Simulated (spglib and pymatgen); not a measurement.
# CsEuCl3: a form to analyse

Here is the system:

```yaml
crystal:
  lattice:
    - [7.96416, 0.00000, 0.00000]
    - [0.00000, 11.21137, 0.00000]
    - [0.00000, 0.00000, 7.84787]
  atoms:
    - { symbol: Cs, position: [0.45591, 0.25000, 0.01021] }
    - { symbol: Cs, position: [0.54409, 0.75000, 0.98979] }
    - { symbol: Cs, position: [0.04409, 0.75000, 0.51021] }
    - { symbol: Cs, position: [0.95591, 0.25000, 0.48979] }
    - { symbol: Eu, position: [0.00000, 0.00000, 0.00000] }
    - { symbol: Eu, position: [0.50000, 0.00000, 0.50000] }
    - { symbol: Eu, position: [0.50000, 0.50000, 0.50000] }
    - { symbol: Eu, position: [0.00000, 0.50000, 0.00000] }
    - { symbol: Cl, position: [0.21211, 0.03306, 0.28894] }
    - { symbol: Cl, position: [0.78789, 0.96694, 0.71106] }
    - { symbol: Cl, position: [0.28789, 0.96694, 0.78894] }
    - { symbol: Cl, position: [0.71211, 0.03306, 0.21106] }
    - { symbol: Cl, position: [0.71211, 0.46694, 0.21106] }
    - { symbol: Cl, position: [0.28789, 0.53306, 0.78894] }
    - { symbol: Cl, position: [0.78789, 0.53306, 0.71106] }
    - { symbol: Cl, position: [0.21211, 0.46694, 0.28894] }
    - { symbol: Cl, position: [0.51033, 0.25000, 0.56272] }
    - { symbol: Cl, position: [0.48967, 0.75000, 0.43728] }
    - { symbol: Cl, position: [0.98967, 0.75000, 0.06272] }
    - { symbol: Cl, position: [0.01033, 0.25000, 0.93728] }
```

Problem. Find the space group, the conventional cell and the occupied Wyckoff positions.

Solution. Orthorhombic, point group mmm, Pearson symbol oP20; the primitive cell holds 20 atoms. Sites, in one of the equivalent choices of origin:

Space group Pnma (No. 62); a = 7.964 Å, b = 11.211 Å, c = 7.848 Å, α = β = γ = 90.00°

```tsv
atom	site	symmetry	x	y	z
Cs	4c	.m.	0.4559	0.2500	0.0102
Eu	4a	-1	0.0000	0.0000	0.0000
Cl	8d	1	0.2121	0.0331	0.2889
Cl	4c	.m.	0.0103	0.2500	0.9373
```

Structure: Materials Project mp-1213256, relaxed with DFT. Worked out with spglib and pymatgen to 0.01 Å.
